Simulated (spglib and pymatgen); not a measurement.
Space group Fm-3m (No. 225); a = b = c = 14.846 Å, α = β = γ = 90.00°

```csv
atom,site,symmetry,x,y,z
Li,4b,m-3m,0.5000,0.5000,0.5000
Li,24d,m.mm,0.0000,0.2500,0.2500
Li,32f,.3m,0.3783,0.3783,0.3783
Li,32f,.3m,0.1778,0.1778,0.1778
Sr,24e,4m.m,0.0000,0.0000,0.2060
```

**Question.** Do the factor-group analysis of the Γ-point phonons.

**Answer.** Point group m-3m, 29 atoms in the primitive cell, 87 modes. Γ = 3A1g + 3Eg + 3T1g + 5T2g + 3A2u + 3Eu + 10T1u + 5T2u. Acoustic: T1u. IR active: 9T1u. Raman active: 3A1g + 3Eg + 5T2g. Silent: 3T1g + 3A2u + 3Eu + 5T2u. (Labels as in phonopy's character tables, standard setting.)

Coordinates from mp-2272 of the Materials Project (computed, not measured). Analysis: spglib and pymatgen, 0.01 Å.
